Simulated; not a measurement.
Output of an unnamed-code run (abridged):

```
WARN dft: RAYON_NUM_THREADS=1 ignored (pool sized by the plan → 1); use --threads N
Pseudopotentials: kind: paw
Pseudopotential: Fe, paw, valence charge 16
Crystal: 1 atoms, lattice volume = 11.714 Å³
Basis set: ecut = 420 eV, 225 PW (Γ), exchange–correlation on 36×36×36 points (8 copies of the dense FFT grid, shifted against one another)
Bands: 14, of which v1, the nominal top of the filled ones, is band 8 counted from 1 (7 counted from 0)
Symmetry: 48 space group operations
Space group: Im-3m (ITA 229), of the structure as read, at distance tolerance 2.3e-5 Å
Magnetic group: BNS 229.140 (UNI 1642), of the structure as read, at distance tolerance 2.3e-5 Å
k-points: 145 of 4096
Initial density: superposition of atomic densities (chi_scale 0.1, normalization cell)
Starting moments: Σ|m| = 2.5 μB on 1 of 1 site
Initial wavefunctions: pseudopotential atomic-orbital guess
Eigensolver: davidson
Functional: x = pbe(κ = 0.804, μ = 0.2195149727645171), c = pbe(β = 0.06672455060314922)
SCF iter   1: F=—  HF=-4480.550887 eV  |F-HF|=—  |Δ(HF+E_count)|=         —  Δρ=8.23e-2 (↑8.23e-2 ↓6.94e-2)  dr2=1.56e0  dr2_m=8.92e-2  M=2.092 μB ∫|m|=2.127 μB  β_m=0.30  ethr=3.10e-3  ⟨swp⟩=4.7  Hψ=19272  notcnv=0
Mixer restart at iter 1: flushing history
all-band conjugate gradients solve this SCF's bands
preconditioner: auto → none
SCF iter   2: F=—  HF=-4479.904815 eV  |F-HF|=—  |Δ(HF+E_count)|=   6.46e-1  Δρ=4.22e-2 (↑4.22e-2 ↓2.22e-2)  dr2=4.69e-2  dr2_m=9.80e-2  M=2.282 μB ∫|m|=2.353 μB  β_m=0.28  ethr=3.10e-3  ⟨swp⟩=3.1  Hψ=10082  notcnv=0  defer=357
SCF iter   3: F=—  HF=-4480.100771 eV  |F-HF|=—  |Δ(HF+E_count)|=   1.96e-1  Δρ=2.25e-2 (↑2.25e-2 ↓2.04e-2)  dr2=4.52e-3  dr2_m=4.57e-2  M=2.249 μB ∫|m|=2.329 μB  β_m=0.64  ethr=2.93e-4  ⟨swp⟩=2.8  Hψ=8050  notcnv=0  defer=359
SCF iter   4: F=—  HF=-4480.461902 eV  |F-HF|=—  |Δ(HF+E_count)|=   3.61e-1  Δρ=1.68e-2 (↑1.68e-2 ↓2.61e-3)  dr2=2.65e-2  dr2_m=7.31e-3  M=2.265 μB ∫|m|=2.378 μB  β_m=0.82  ethr=2.83e-5  ⟨swp⟩=2.2  Hψ=7968  notcnv=0  defer=356
SCF iter   5: F=—  HF=-4480.478868 eV  |F-HF|=—  |Δ(HF+E_count)|=   1.70e-2  Δρ=1.32e-3 (↑5.17e-4 ↓1.32e-3)  dr2=3.91e-5  dr2_m=7.50e-5  M=2.251 μB ∫|m|=2.372 μB  β_m=0.77  ethr=2.83e-5  ⟨swp⟩=2.1  Hψ=8479  notcnv=0  defer=358
SCF iter   6: F=—  HF=-4480.479470 eV  |F-HF|=—  |Δ(HF+E_count)|=   6.02e-4  Δρ=3.97e-4 (↑3.97e-4 ↓3.38e-4)  dr2=5.78e-7  dr2_m=1.44e-5  M=2.251 μB ∫|m|=2.372 μB  β_m=0.88  ethr=2.44e-7  ⟨swp⟩=2.3  Hψ=6929  notcnv=0  defer=356
SCF iter   7: F=—  HF=-4480.479474 eV  |F-HF|=—  |Δ(HF+E_count)|=   4.20e-6  Δρ=1.46e-4 (↑2.45e-5 ↓1.46e-4)  dr2=1.48e-6  dr2_m=7.35e-7  M=2.251 μB ∫|m|=2.373 μB  β_m=0.94  ethr=3.61e-9  ⟨swp⟩=2.0  Hψ=6356  notcnv=0  defer=356
SCF iter   8: F=—  HF=-4480.479475 eV  |F-HF|=—  |Δ(HF+E_count)|=   6.34e-7  Δρ=4.36e-5 (↑3.19e-5 ↓4.36e-5)  dr2=1.24e-8  dr2_m=1.52e-7  M=2.251 μB ∫|m|=2.373 μB  β_m=0.97  ethr=3.61e-9  ⟨swp⟩=2.1  Hψ=5350  notcnv=0  defer=356
SCF iter   9: F=-4480.479475 eV  HF=-4480.479475 eV  |F-HF|=1.99e-10  |Δ(HF+E_count)|=   3.10e-9  Δρ=4.27e-6 (↑4.27e-6 ↓1.93e-6)  dr2=7.73e-10  dr2_m=9.28e-10  M=2.251 μB ∫|m|=2.373 μB  ethr=7.77e-11  ⟨swp⟩=4.6  Hψ=15626  notcnv=0
SCF 1 converged in 9 iterations: F = -4480.479475 eV  dr2 = 7.73e-10
SCF converged after 9 iterations
Magnetization: 2.2512 μB (9.1256 up, 6.8744 down)
Absolute magnetization: 2.3731 μB (∫|ρ↑−ρ↓|, with the PAW one-centre terms)
Spin contamination: 0.0403 ħ² per cell (⟨S²⟩ above its minimum at these occupations)
Per-site moments (μB) at R_I (Å): [(2.3015304149799443, 1.0221900274305864)]
Free energy (F): -4480.479475 eV
Harris-Foulkes:  -4480.479475 eV  (|F-HF|=1.99e-10)
Internal energy: -4480.474522 eV  (E = F + TS)
E sigma→0 (E₀):  -4480.476998 eV
Entropy (-TS):   -0.004953 eV (-4.953 meV/atom)
Fermi energy:    17.846117 eV
--- Per-component energies (eV) ---
  E_band       = -221.539445
  E_kinetic    = 349.584384
  E_local      = -2101.887446  (includes V_loc(G=0)·N_el)
  E_nonlocal   = 218.905110
  E_hartree    = 881.180481
  E_xc         = -117.574858
  E_vxc        = -151.377550  (∫ρ·V_xc dr)
  E_paw        = -1366.483098  (= ΣΔE_a)
  E_vpaw       = -299.123971  (= ΣTr[D̂ρ^β])
  E_aug_tail   = 0.000735  (compensation charges beyond the density's cutoff)
  E_ewald      = -2344.199830
  E_smearing   = -0.004953  (= −TS)
  E_closure    = -0.000000  (closes the sum)
  Σ components = -4480.479475   (vs F -4480.479475, Δ=0.00e0)
--- Forces (eV/Å), atoms counted from 1 ---
  atom   1  Fe    -0.00000000    -0.00000000     0.00000000
  max |Σ_I F_I| component: 2.30e-31 eV/Å
--- Stress (GPa, compression-positive) ---
       -5.006363       0.000000      -0.000000
       -0.000000      -5.006363      -0.000000
        0.000000       0.000000      -5.006363
  P = ⅓ Tr σ = -5.0064 GPa (-50.064 kbar)
  The stress holds the Pulay correction. Without it, at fixed plane waves, as pw.x and ABINIT print it: P = -5.0987 GPa
--- Band table (eV; the first three rows and the last of 290) ---
  k-point 0 ↑: bands = ["-70.2093", "-36.0273", "-36.0273", "-36.0273", "9.4927", "15.5919", "15.5919", "15.5919", "16.7630", "16.7630", "41.9414", "41.9414", "41.9414", "47.2024"]
  k-point 1 ↑: bands = ["-70.2067", "-36.0417", "-36.0321", "-36.0273", "9.6515", "15.5494", "15.5886", "15.6756", "16.7206", "16.7663", "40.9859", "41.7371", "41.8526", "46.5019"]
  k-point 2 ↑: bands = ["-70.1991", "-36.0827", "-36.0458", "-36.0272", "10.1158", "15.4297", "15.5627", "15.9189", "16.6301", "16.7774", "38.7819", "40.9762", "41.6357", "45.1299"]
  k-point 144 ↓: bands = ["-67.3632", "-33.6533", "-33.6533", "-33.6533", "15.0049", "15.0049", "20.1991", "20.1991", "20.1991", "27.7272", "27.7272", "27.7272", "34.2178", "34.2178"]
```

The structure:

```
CELL_PARAMETERS angstrom
     -1.43070     1.43070     1.43070
      1.43070    -1.43070     1.43070
      1.43070     1.43070    -1.43070
ATOMIC_POSITIONS crystal
  Fe 0.00000 0.00000 0.00000
```
Moments meant for the start (each program seeds them in its own way; μB, in the order of the atoms Fe): 2.5.

### Question
Reconstruct the input of this run.

### Answer
Other spellings and defaults could give the same log, and not every line can be read from it. The input that was run (DFT, PBE, plane waves, default PAW files):

Input for the unnamed code:
```yaml
crystal:
  lattice:
    - [-1.430695, 1.430695, 1.430695]
    - [1.430695, -1.430695, 1.430695]
    - [1.430695, 1.430695, -1.430695]
  atoms:
    - { symbol: Fe, position: [0.000000, 0.000000, 0.000000], spin: 2.5 }
basis:
  ecutwfc: 420.0
kpoints:
  mp_grid:
    grid: [16, 16, 16]
hamiltonian:
  xc: pbe
  pseudopotentials:
    kind: paw
magnetization:
  spin_polarized: true
scf:
  occupations:
    method: gaussian
    width: 0.1
output:
  forces: true
  eigenvalues: true
  stress: true
```

The starting cell has typed, rounded lattice constants, without a prior relaxation at this level. Its lattice was rescaled by up to half a per cent. With one magnetic atom in the cell only a parallel order is possible. With a pressure of about -5 GPa the cell is away from its equilibrium volume at this level. The unnamed code's pressure includes its estimate of the finite-basis (Pulay) stress.

The unnamed code is a first-principles code.
